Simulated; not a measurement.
# What Ba2Ge (model cell, started as cuprite) distorts into, part 2 of 3

Aim: this structure of Ba2Ge (model cell, started as cuprite) is to be tested for unstable modes, and one is followed downhill.

DFT PBEsol, scalar-relativistic, plane waves, PAW.

So far, highest frequency on the path or at a solved wavevector (cm⁻¹): step 2 (the dispersion) 155. Also lowest frequency on the path (cm⁻¹): step 2 -62.0.

The structure was built from a prototype and need not be the compound's stable phase.

## (5) Energy along the mode, all amplitudes (two of the runs are shown above)

An imaginary frequency means negative curvature, so the energy should fall and then rise again as anharmonic terms take over.

Numbers from this step:

```yaml
depth_at_the_lowest_point_sampled: 69.91 meV/atom
largest_atomic_shift_at_that_point: 0.6 Å
```

Table of energy from the parent by largest atomic shift:

```csv
largest atomic shift (Å),energy from the parent (meV/atom)
0.000,0
0.040,-0.468
0.080,-1.86
0.140,-5.60
0.220,-13.3
0.320,-26.5
0.450,-46.8
0.600,-69.9
```

Displacement at unit largest shift by atom:

```csv
atom,x (Å),y (Å),z (Å),size
Ge1,0.000,0.000,0.000,0.000
Ge2,0.000,0.000,0.000,0.000
Ge3,0.000,0.000,0.000,0.000
Ge4,0.000,0.000,0.000,0.000
Ba5,0.771,-0.617,-0.154,0.999
Ba6,-0.771,0.617,0.154,0.999
Ba7,-0.771,0.617,-0.154,0.999
Ba8,0.771,-0.617,0.154,0.999
Ba9,-0.771,-0.617,0.154,0.999
Ba10,0.771,0.617,-0.154,0.999
Ba11,0.771,0.617,0.154,0.999
Ba12,-0.771,-0.617,-0.154,0.999
```

The lowest of the steps tried is the last one, at 0.6 Å, 69.9 meV/atom below the parent; the bottom of the well need not coincide with a step.

## (6) Relaxing from the distorted cell

Starting from the lowest point found, all atoms and the cell are let go, so that strain and other modes of the same symmetry can join in.

input.yaml reads:

```yaml
crystal:
  lattice:
    - [7.1039125546, 7.1039125546, 0.0]
    - [7.1039125546, 0.0, 7.1039125546]
    - [7.1039125546, 0.0, -7.1039125546]
  atoms:
    - { symbol: Ge, position: [0.0, 0.0, 0.0] }
    - { symbol: Ge, position: [0.0, 0.5, 0.5] }
    - { symbol: Ge, position: [0.5, 0.25, 0.75] }
    - { symbol: Ge, position: [0.5, 0.75, 0.25] }
    - { symbol: Ba, position: [0.1978513121, 0.1771486879, 0.940153414] }
    - { symbol: Ba, position: [0.3021486879, 0.5728513121, 0.309846586] }
    - { symbol: Ba, position: [0.8021486879, 0.059846586, 0.8228513121] }
    - { symbol: Ba, position: [0.6978513121, 0.690153414, 0.4271486879] }
    - { symbol: Ba, position: [0.1978513121, 0.625, 0.8619952739] }
    - { symbol: Ba, position: [0.3021486879, 0.125, 0.3880047261] }
    - { symbol: Ba, position: [0.8021486879, 0.1380047261, 0.375] }
    - { symbol: Ba, position: [0.6978513121, 0.6119952739, 0.875] }
kpoints:
  mp_grid: { grid: [6, 6, 6] }
hamiltonian:
  xc: pbesol
scf:
  occupations: { method: methfessel_paxton, width: 0.2 }
output:
  forces: true
  stress: true
  eigenvalues: true
relax:
  adjacent_minimum: "off"
  f_tol: 0.002
  max_steps: 120
  cell: { stress_tol: 0.03 }
```

Launch:

```bash
$ dft run input.yaml --threads 8 --pin off --max-ram 14336MiB --backend cpu --events-out ev --progress --plain --runs-dir out
```

Numbers of over 12 decimals in the logs are rounded to 6 here.

The program printed:

```text
[...]
Crystal: 12 atoms, lattice volume = 717.006 Å³
Basis set: ecut = 420 eV, 14067 PW (Γ), exchange–correlation on 144×144×144 points (8 copies of the dense FFT grid, shifted against one another)
Bands: 82, of which v1, the nominal top of the filled ones, is band 68 counted from 1 (67 counted from 0)
Symmetry: 8 space group operations
[...]
k-points: 46 of 216
[...]
SCF iter   1: F=—  HF=-63914.177142 eV  |F-HF|=—  |Δ(HF+E_count)|=         —  Δρ=1.98e-3  dr2=6.59e-2  ethr=1.77e-3  ⟨swp⟩=9.9  Hψ=17584  notcnv=0
[...]
SCF iter  10: F=-63914.169429 eV  HF=-63914.169429 eV  |F-HF|=3.50e-9  |Δ(HF+E_count)|=   1.63e-8  S|Δr|=    0.00e0  Δρ=1.04e-6  dr2=1.57e-8  ethr=7.35e-11  ⟨swp⟩=12.5  Hψ=19034  notcnv=0
SCF 1 converged in 10 iterations: F = -63914.169429 eV  dr2 = 1.57e-8
[...]
relax step   1: F+E_penalty+E_count = -63914.16942883 eV  Δ(F+E_penalty+E_count) = +0.000e0 eV  max|allowed force component| = 1.734e-1 eV/Å  Δτ_max = 0.0000 Å  P = -0.883 GPa  Ω = 717.006 Å³  (10 SCF iters, dr2 threshold 1.00e-7 eV, accepted)
Crystal: 12 atoms, lattice volume = 674.608 Å³
Basis set: ecut = 420 eV, 13275 PW (Γ), exchange–correlation on 144×144×144 points (8 copies of the dense FFT grid, shifted against one another)
[...]
SCF iter   9: F=-63914.723464 eV  HF=-63914.723464 eV  |F-HF|=6.56e-8  |Δ(HF+E_count)|=   1.40e-7  S|Δr|=    0.00e0  Δρ=3.53e-6  dr2=3.00e-7  ethr=8.82e-10  ⟨swp⟩=4.2  Hψ=13330  notcnv=0
SCF 2 converged in 9 iterations: F = -63914.723464 eV  dr2 = 3.00e-7
[...]
relax step   2: F+E_penalty+E_count = -63914.72346439 eV  Δ(F+E_penalty+E_count) = -5.540e-1 eV  max|allowed force component| = 2.010e-1 eV/Å  Δτ_max = 0.1968 Å  P = -0.583 GPa  Ω = 674.608 Å³  energy of the carried Pulay correction = +8.458e-4 eV  (9 SCF iters, dr2 threshold 1.20e-6 eV, accepted)
Crystal: 12 atoms, lattice volume = 638.758 Å³
Basis set: ecut = 420 eV, 12475 PW (Γ), exchange–correlation on 144×144×144 points (8 copies of the dense FFT grid, shifted against one another)
[...]
SCF iter   9: F=-63915.300387 eV  HF=-63915.300387 eV  |F-HF|=7.34e-8  |Δ(HF+E_count)|=   1.38e-6  S|Δr|=    0.00e0  Δρ=4.88e-6  dr2=3.97e-7  ethr=8.82e-10  ⟨swp⟩=5.3  Hψ=15585  notcnv=0
SCF 3 converged in 9 iterations: F = -63915.300387 eV  dr2 = 3.97e-7
relax step   3: F+E_penalty+E_count = -63915.30038674 eV  Δ(F+E_penalty+E_count) = -5.769e-1 eV  max|allowed force component| = 2.402e-1 eV/Å  Δτ_max = 0.1953 Å  P = -0.322 GPa  Ω = 638.758 Å³  energy of the carried Pulay correction = +1.602e-3 eV  (9 SCF iters, dr2 threshold 1.20e-6 eV, accepted)
[... from here on, the SCF cycles and remarks between the steps are left out ...]
relax step   4: F+E_penalty+E_count = -63915.99182797 eV  Δ(F+E_penalty+E_count) = -6.914e-1 eV  max|allowed force component| = 3.071e-1 eV/Å  Δτ_max = 0.1953 Å  P = -0.197 GPa  Ω = 609.931 Å³  energy of the carried Pulay correction = +2.240e-3 eV  (9 SCF iters, dr2 threshold 1.20e-6 eV, accepted)
relax step   5: F+E_penalty+E_count = -63916.81968369 eV  Δ(F+E_penalty+E_count) = -8.279e-1 eV  max|allowed force component| = 3.382e-1 eV/Å  Δτ_max = 0.1951 Å  P = -0.189 GPa  Ω = 584.552 Å³  energy of the carried Pulay correction = +2.826e-3 eV  (9 SCF iters, dr2 threshold 1.20e-6 eV, accepted)
relax step   6: F+E_penalty+E_count = -63917.68112520 eV  Δ(F+E_penalty+E_count) = -8.614e-1 eV  max|allowed force component| = 2.997e-1 eV/Å  Δτ_max = 0.1950 Å  P = -0.202 GPa  Ω = 560.740 Å³  energy of the carried Pulay correction = +3.396e-3 eV  (9 SCF iters, dr2 threshold 1.20e-6 eV, accepted)
relax step   7: F+E_penalty+E_count = -63918.51008113 eV  Δ(F+E_penalty+E_count) = -8.290e-1 eV  max|allowed force component| = 3.489e-1 eV/Å  Δτ_max = 0.1958 Å  P = -0.194 GPa  Ω = 540.942 Å³  energy of the carried Pulay correction = +3.887e-3 eV  (9 SCF iters, dr2 threshold 1.20e-6 eV, accepted)
relax step   8: F+E_penalty+E_count = -63919.27571823 eV  Δ(F+E_penalty+E_count) = -7.656e-1 eV  max|allowed force component| = 3.543e-1 eV/Å  Δτ_max = 0.1957 Å  P = -0.233 GPa  Ω = 524.404 Å³  energy of the carried Pulay correction = +4.309e-3 eV  (8 SCF iters, dr2 threshold 1.20e-6 eV, accepted)
relax step   9: F+E_penalty+E_count = -63919.93855951 eV  Δ(F+E_penalty+E_count) = -6.628e-1 eV  max|allowed force component| = 3.434e-1 eV/Å  Δτ_max = 0.1946 Å  P = -0.207 GPa  Ω = 507.271 Å³  energy of the carried Pulay correction = +4.758e-3 eV  (8 SCF iters, dr2 threshold 1.20e-6 eV, accepted)
relax step  10: F+E_penalty+E_count = -63920.35239542 eV  Δ(F+E_penalty+E_count) = -4.138e-1 eV  max|allowed force component| = 2.187e-1 eV/Å  Δτ_max = 0.1950 Å  P = -0.060 GPa  Ω = 492.640 Å³  energy of the carried Pulay correction = +5.152e-3 eV  (9 SCF iters, dr2 threshold 1.20e-6 eV, accepted)
relax step  11: F+E_penalty+E_count = -63920.57343352 eV  Δ(F+E_penalty+E_count) = -2.210e-1 eV  max|allowed force component| = 6.255e-2 eV/Å  Δτ_max = 0.2000 Å  P = +0.015 GPa  Ω = 484.663 Å³  energy of the carried Pulay correction = +5.370e-3 eV  (8 SCF iters, dr2 threshold 1.20e-6 eV, accepted)
relax step  12: F+E_penalty+E_count = -63920.59537551 eV  Δ(F+E_penalty+E_count) = -2.194e-2 eV  max|allowed force component| = 6.481e-3 eV/Å  Δτ_max = 0.0792 Å  P = +0.007 GPa  Ω = 484.347 Å³  energy of the carried Pulay correction = +5.379e-3 eV  (7 SCF iters, dr2 threshold 2.45e-7 eV, accepted)
relax step  13: F+E_penalty+E_count = -63920.59573638 eV  Δ(F+E_penalty+E_count) = -3.609e-4 eV  max|allowed force component| = 7.519e-4 eV/Å  Δτ_max = 0.0089 Å  P = +0.001 GPa  Ω = 484.462 Å³  energy of the carried Pulay correction = +5.376e-3 eV  (7 SCF iters, dr2 threshold 2.63e-9 eV, accepted)
relax step  14: F+E_penalty+E_count = -63920.59459417 eV  Δ(F+E_penalty+E_count) = +1.142e-3 eV  max|allowed force component| = 7.487e-4 eV/Å  Δτ_max = 0.0000 Å  P = +0.011 GPa  Ω = 484.462 Å³  stress off target by 4.33e-2 GPa  SCF on the basis re-selected at this cell (its energy is not comparable with the rows above)  (10 SCF iters)
relax step  15: F+E_penalty+E_count = -63920.59466378 eV  Δ(F+E_penalty+E_count) = -6.961e-5 eV  max|allowed force component| = 1.749e-4 eV/Å  Δτ_max = 0.0010 Å  P = -0.001 GPa  Ω = 484.697 Å³  energy of the carried Pulay correction = -6.979e-6 eV  (6 SCF iters, dr2 threshold 4.69e-9 eV, accepted)
[...]
SCF iter   8: F=-63920.594670 eV  HF=-63920.594670 eV  |F-HF|=7.28e-12  |Δ(HF+E_count)|=  7.28e-12  S|Δr|=    0.00e0  Δρ=2.55e-8  dr2=7.24e-12  ethr=1.00e-12  ⟨swp⟩=6.2  Hψ=12171  notcnv=0
SCF 16 converged in 8 iterations: F = -63920.594670 eV  dr2 = 7.24e-12
relax step  16: F+E_penalty+E_count = -63920.59467038 eV  Δ(F+E_penalty+E_count) = -6.608e-6 eV  max|allowed force component| = 1.759e-4 eV/Å  Δτ_max = 0.0000 Å  P = -0.000 GPa  Ω = 484.697 Å³  stress off target by 2.18e-3 GPa  SCF on the basis re-selected at this cell (its energy is not comparable with the rows above)  (8 SCF iters)
basis re-selected at this cell: Δ(F+E_penalty+E_count) = -6.608e-6 eV, ΔP = +0.000 GPa vs the last step (what re-selecting the basis moved, of the pressure what is left beyond the Pulay correction that the steps carried, after the strain that the cell walked since its last selection, with what the two solves' SCF thresholds leave and, on support functions, any second-order correction that the steps lacked; it is no m [...]
SCF converged after 8 iterations
[...]
Free energy (F): -63920.594670 eV
[...]
Internal energy: -63920.639862 eV  (E = F + TS)
E sigma→0 (E₀):  -63920.605968 eV
Entropy (-TS):   0.045191 eV (3.766 meV/atom)
Fermi energy:    7.544245 eV
[...]
--- Forces (eV/Å), atoms counted from 1 ---
  atom   1  Ge     0.00000000     0.00000000     0.00000000
  atom   2  Ge     0.00000000     0.00000000     0.00000000
  atom   3  Ge     0.00000000     0.00000000     0.00000000
  atom   4  Ge     0.00000000     0.00000000    -0.00000000
  atom   5  Ba     0.00017585    -0.00003430    -0.00008204
  atom   6  Ba    -0.00017585     0.00003430     0.00008204
  atom   7  Ba    -0.00017585     0.00003430    -0.00008204
  atom   8  Ba     0.00017585    -0.00003430     0.00008204
  atom   9  Ba    -0.00017585    -0.00003430     0.00008204
  atom  10  Ba     0.00017585     0.00003430    -0.00008204
  atom  11  Ba     0.00017585     0.00003430     0.00008204
  atom  12  Ba    -0.00017585    -0.00003430    -0.00008204
  max |Σ_I F_I| component: 1.36e-20 eV/Å
--- Stress (GPa, compression-positive) ---
       -0.001782       0.000000       0.000000
        0.000000      -0.001875       0.000000
        0.000000       0.000000       0.002181
  P = ⅓ Tr σ = -0.0005 GPa (-0.005 kbar)
--- Band table (eV; the first three rows and the last of 46) ---
  k-point 0: bands = [... 64 lower, 7.2557, 7.2557, 7.5110, 7.5880, 7.5881, 7.7369, 7.8774, 7.8774, ... 10 higher]
  k-point 1: bands = [... 64 lower, 7.2712, 7.2724, 7.3631, 7.4152, 7.7003, 7.7437, 7.8198, 7.9920, ... 10 higher]
  k-point 2: bands = [... 64 lower, 6.9699, 7.0597, 7.1591, 7.3029, 7.6705, 7.8153, 8.0287, 8.1590, ... 10 higher]
  k-point 45: bands = [... 64 lower, 6.8758, 6.8758, 6.8760, 6.8760, 8.1250, 8.1250, 9.0777, 9.0777, ... 10 higher]
--- Relaxed structure (14 steps of the walk, 14 accepted, 2 SCFs on fresh bases) ---
  F+E_penalty+E_count = -63920.59467038 eV   max|allowed force component| = 1.759e-4 eV/Å   (the final SCF, on the basis selected at the relaxed cell)
  cell:  # Å, volume = 484.6966 Å³
    - [5.554039, 5.554209, 0.0]
    - [5.554039, 0.0, 7.856133]
    - [5.554039, 0.0, -7.856133]
  atoms:
    - { symbol: Ge, position: [-1.6025144909372848e-19, -2.4546452123086956e-19, 0] }
    - { symbol: Ge, position: [-1.6025144909372848e-19, 0.5, 0.5] }
    - { symbol: Ge, position: [0.500000, 0.250000, 0.750000] }
    - { symbol: Ge, position: [0.500000, 0.750000, 0.250000] }
    - { symbol: Ba, position: [1.4442940902092713e-5, 0.374986, 1.124979] }
    - { symbol: Ba, position: [0.499986, 0.375014, 0.125021] }
    - { symbol: Ba, position: [0.999986, -0.124979, 0.625014] }
    - { symbol: Ba, position: [0.500014, 0.874979, 0.624986] }
    - { symbol: Ba, position: [1.4442940902092696e-5, 0.625000, 0.875007] }
    - { symbol: Ba, position: [0.499986, 0.125000, 0.374993] }
    - { symbol: Ba, position: [0.999986, 0.124993, 0.375000] }
    - { symbol: Ba, position: [0.500014, 0.625007, 0.875000] }
```

Elapsed: 6.9 min, on 8 threads of Arm Neoverse V2, shared host; peak memory 4.2 GiB.

The steps of the relaxation:

```csv
step,energy less that of the first step (eV),largest force component (eV/Å),pressure (GPa),volume (Å³)
1,0.0000,0.1734,-0.88,717.01
2,-0.5540,0.2010,-0.58,674.61
3,-1.1310,0.2402,-0.32,638.76
4,-1.8224,0.3071,-0.20,609.93
5,-2.6503,0.3382,-0.19,584.55
6,-3.5117,0.2997,-0.20,560.74
7,-4.3407,0.3489,-0.19,540.94
8,-5.1063,0.3543,-0.23,524.40
9,-5.7691,0.3434,-0.21,507.27
10,-6.1830,0.2187,-0.06,492.64
11,-6.4040,0.0625,0.02,484.66
12,-6.4259,0.0065,0.01,484.35
13,-6.4263,0.0008,0.00,484.46
14*,-6.4252,0.0007,0.01,484.46
15,-6.4252,0.0002,0.00,484.70
16*,-6.4252,0.0002,0.00,484.70
```

Relaxation steps marked * repeat the geometry before them on a plane-wave basis chosen anew for their cell, so energy and pressure can jump there.

The run keeps the 8 symmetry operations that it works with, so distortions that break them were not tested.

```csv
cell as run,before,after,change
a (Å),10.046,7.855,-21.8 %
b (Å),10.046,9.621,-4.2 %
c (Å),10.046,9.621,-4.2 %
α (°),90.00,109.48,+21.6 %
β (°),60.00,65.91,+9.8 %
γ (°),60.00,65.91,+9.8 %
volume (Å³/atom),59.75,40.39,-32.4 %
```

The atoms that moved most (Å, as changes of fractional coordinates times the final cell):

```csv
atom,dx,dy,dz,length
Ba6,-1.027,1.099,-0.102,1.507
Ba7,-1.027,1.099,0.102,1.507
Ba12,-1.027,-1.099,0.102,1.507
Ba5,1.027,-1.099,0.102,1.507
Ba11,1.027,1.099,-0.102,1.507
Ba10,1.027,1.099,0.102,1.507
Ba9,-1.027,-1.099,-0.102,1.507
Ba8,1.027,-1.099,-0.102,1.507
```

Final coordinates:

```xyz
12
Lattice="5.5540 5.5542 0.0000 5.5540 0.0000 7.8561 5.5540 0.0000 -7.8561" Properties=species:S:1:pos:R:3 pbc="T T T"
Ge    0.0000    0.0000    0.0000
Ge    5.5540    0.0000    0.0000
Ge    8.3311    2.7771   -3.9281
Ge    8.3311    2.7771    3.9281
Ba    8.3309    0.0001   -5.8920
Ba    5.5542    2.7770    1.9640
Ba    8.3312    5.5541   -5.8920
Ba   11.1080    2.7772    1.9640
Ba    8.3312    0.0001   -1.9641
Ba    5.5539    2.7770   -1.9640
Ba    8.3309    5.5541   -1.9641
Ba   11.1082    2.7772   -1.9640
```

Numbers from this step:

```
pressure        : -4.92e-4 GPa
volume per atom : 40.39 Å³
```

The distorted start has space group Fddd; the relaxation ends in Fm-3m.

## (7) The new phase in its own primitive cell

The relaxed structure is symmetrised, reduced to its primitive cell and relaxed tightly, as its phonons need.

System of this step: Ba2Ge (model cell, started as cuprite). Symmetry: Fm-3m, No. 225, cubic system. Conventional cell: a = 7.855 Å, b = 7.855 Å, c = 7.855 Å, α = 90.00°, β = 90.00°, γ = 90.00°. Nearest to Ge lie 8 Ba at 3.40 Å. Nearest to Ba lie 4 Ge at 3.40 Å. Farther neighbours are not listed.

input.yaml, the sections that differ from step 6:

```yaml
crystal:
  lattice:
    - [0.0, 3.9275947553, 3.9275947553]
    - [3.9275947553, 0.0, 3.9275947553]
    - [3.9275947553, 3.9275947553, 0.0]
  atoms:
    - { symbol: Ge, position: [0.0, 0.0, 0.0] }
    - { symbol: Ba, position: [0.25, 0.25, 0.25] }
    - { symbol: Ba, position: [0.75, 0.75, 0.75] }
kpoints:
  mp_grid: { grid: [10, 10, 10] }
relax:
  adjacent_minimum: "off"
  f_tol: 0.001
  max_steps: 60
  cell: { stress_tol: 0.01 }
# hamiltonian, scf, output: as in step 6
```

The program printed:

```text
[...]
Crystal: 3 atoms, lattice volume = 121.174 Å³
Basis set: ecut = 420 eV, 2421 PW (Γ), exchange–correlation on 80×80×80 points (8 copies of the dense FFT grid, shifted against one another)
Bands: 21, of which v1, the nominal top of the filled ones, is band 17 counted from 1 (16 counted from 0)
Symmetry: 48 space group operations
[...]
k-points: 47 of 1000
[...]
--- Relaxed structure (1 steps of the walk, 1 accepted, 1 SCFs on fresh bases) ---
[...]
cell:  # Å, volume = 121.1742 Å³
    - [0.0, 3.9275947553, 3.9275947553]
    - [3.9275947553, 0.0, 3.9275947553]
    - [3.9275947553, 3.9275947553, 0.0]
  atoms:
    - { symbol: Ge, position: [0.0, 0.0, 0.0] }
    - { symbol: Ba, position: [0.250000, 0.250000, 0.250000] }
    - { symbol: Ba, position: [0.75, 0.75, 0.75] }
[key lines of the parts left out:]
SCF converged after 8 iterations
Free energy (F): -15980.148963 eV
Fermi energy:    7.542967 eV
P = ⅓ Tr σ = -0.0033 GPa (-0.033 kbar)
```

Wall time 2.1 s (8 threads); peak memory 0.58 GiB.

Little changed from the start: no atom moved by 0.005 Å and no cell edge by 0.1 %.

This step gave:

* pressure: -0.003325 GPa

The forces vanish by symmetry and the pressure is -0.003 GPa, within the tolerances set. The cell now holds 40.39 Å³/atom.

(Part 2 of 3 ends here.)

[Logs are printed without paths, hosts, clocks, repeated set-up lines and the standing remarks that a program may print on its own settings, such as how far it seeks lower states.]

[Hosts, paths, dates, database ids (printed as entryN), source tags and the programs' standing remarks are cut or masked in the printed files.]
